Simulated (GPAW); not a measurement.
Worked example: self-consistent single point of NiSi2 (I4mm, 3 atoms in the cell) in GPAW.

Method of the run: PBE, GPAW PAW datasets PBE (gpaw-data 1.0.1) (plane waves; GPAW).

```
NiSi2
1.0
    0.00000     2.69688     2.69688
    2.69688     0.00000     2.69688
    2.69688     2.69688     0.00000
Si Ni
2 1
Direct
  0.25000   0.25000   0.25000
  0.75000   0.75000   0.75000
  0.00927   0.00927   0.99073
```

Reference input (self-consistent single point, DFT PBE, plane waves, GPAW PAW datasets PBE (gpaw-data 1.0.1)): mode = pw; ecut = 850 eV; xc = PBE; kpts = 5 5 5; mesh shift (steps) = 0 0 0; occupations.name = methfessel-paxton; occupations.width = 0.1 eV; occupations.order = 0; nbands = -11; convergence.density = 1e-05 e/electron; symmetry.symmorphic = false; symmetry.tolerance = 0.0005. This run's input differs from it in these lines:

```diff
@@ -15,4 +15,4 @@
             xc='PBE',
-            kpts=(5, 5, 5),
-            occupations={'name': 'methfessel-paxton', 'width': 0.1, 'order': 0},
+            kpts={'size': (10, 10, 10), 'gamma': True},
+            occupations={'name': 'methfessel-paxton', 'width': 0.02, 'order': 0},
             nbands=-11,
```

Output, abridged:

```
     iter     time        total  log10-change:
                         energy   eigst   dens
iter:   1 --:--:--   -19.627329
iter:   2 --:--:--   -19.406217   -0.53  -1.16
iter:   3 --:--:--   -19.226937   -1.23  -1.19
iter:   4 --:--:--   -19.100551   -2.14  -1.28
iter:   5 --:--:--   -19.093801   -2.81  -1.71
iter:   6 --:--:--   -19.187974   -2.48  -2.08
iter:   7 --:--:--   -19.100056   -2.62  -1.90
iter:   8 --:--:--   -19.099730   -5.00  -2.93
iter:   9 --:--:--   -19.099717c  -5.50  -3.08
iter:  10 --:--:--   -19.099659c  -5.84  -3.50
iter:  11 --:--:--   -19.099658c  -7.31  -3.91
iter:  12 --:--:--   -19.099657c  -6.86  -3.95
iter:  13 --:--:--   -19.099657c  -7.61c -4.47
iter:  14 --:--:--   -19.099657c  -9.38c -4.56
iter:  15 --:--:--   -19.099656c  -9.73c -4.60
iter:  16 --:--:--   -19.099657c  -8.44c -4.66
iter:  17 --:--:--   -19.099657c  -9.63c -5.22c
Converged after 17 iterations.

Dipole moment: (-0.000004, -0.000004, -0.631062) |e|*Ang

Energy contributions relative to reference atoms: (reference = -57140.686948)

Kinetic:        +16.423723
Potential:      -11.039102
External:        +0.000000
XC:             -24.518400
Entropy (-ST):   -0.000410
Local:           +0.034327
SIC:             +0.000000
--------------------------
Free energy:    -19.099862
Extrapolated:   -19.099657

Showing only first 2 kpts
 Kpt  Band  Eigenvalues  Occupancy
  0    10     11.54621    0.00000
  0    11     11.54621    0.00000
  0    12     11.59148    0.00000
  0    13     12.02077    0.00000

  1    10     10.04284    0.00000
  1    11     10.04329    0.00000
  1    12     11.18036    0.00000
  1    13     12.22906    0.00000

Fermi level: 9.82853

No gap
No difference between direct/indirect transitions
Energy (eV): -19.099657

Forces in eV/Ang:
  0 Si    0.00000    0.00000    0.27489
  1 Si   -0.00000    0.00000    0.27489
  2 Ni    0.00000    0.00000   -0.54992

Stress tensor:
    -0.038248     0.000000     0.000000
     0.000000    -0.038248     0.000000
     0.000000     0.000000    -0.037186
Stress (GPa, Voigt): [-6.128  -6.128  -5.9578  0.      0.      0.    ]
```

The run converged in 17 iterations. GPAW prints stress with tension positive. Against the reference run the free energy goes down by 14.2 meV/atom, the pressure goes from 6.54 to 6.07 GPa and the largest force goes from 0.561 to 0.550 eV/Å.

The starting cell has typed, rounded lattice constants, without a prior relaxation at this level. Its lattice was rescaled by up to half a per cent. One atom was moved a little off its site on purpose. Spin polarisation is off. With a pressure of about 6 GPa the cell is away from its equilibrium volume at this level.

Cost on one core of a shared machine: roughly 4 min.
